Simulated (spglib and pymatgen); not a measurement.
An unreduced description of a crystal follows.

```
Ce2FeRu3
1.0
   -1.18860    -1.28144     8.16595
    5.46202    -1.13671     0.61665
    3.27417     3.47523     2.95103
Ce Fe Ru
4 2 6
Cartesian
  3.76510   3.30121   2.96951
  3.25032   0.21400   1.83814
  5.90181   2.09214   7.36081
  5.38703  -0.99508   6.22944
  2.91343   1.11690   6.48682
  6.23874   1.18927   2.71217
  3.98178   0.51237   8.68247
  0.20799  -0.01617   2.81565
  4.57608   1.15309   4.59949
  1.84507   1.72144   4.29117
  2.34470  -1.22525   7.20695
  1.25077   1.08072   8.37414
```

Q: Find the space group, the conventional cell and the occupied Wyckoff positions.

A: Trigonal, point group -3m, Pearson symbol hR6; the primitive cell holds 6 atoms. Sites, in one of the equivalent choices of origin:

Space group R-3m, hexagonal axes (No. 166); a = b = 5.6130 Å, c = 11.5447 Å, α = β = 90.00°, γ = 120.00°

| atom | site | symmetry | x | y | z |
|---|---|---|---|---|---|
| Ce | 6c | 3m | 0.0000 | 0.0000 | 0.3661 |
| Fe | 3a | -3m | 0.0000 | 0.0000 | 0.0000 |
| Ru | 9d | .2/m | 0.5000 | 0.5000 | 0.5000 |

Coordinates from mp-1226857 of the Materials Project (computed, not measured). Worked out with spglib and pymatgen to 0.01 Å.
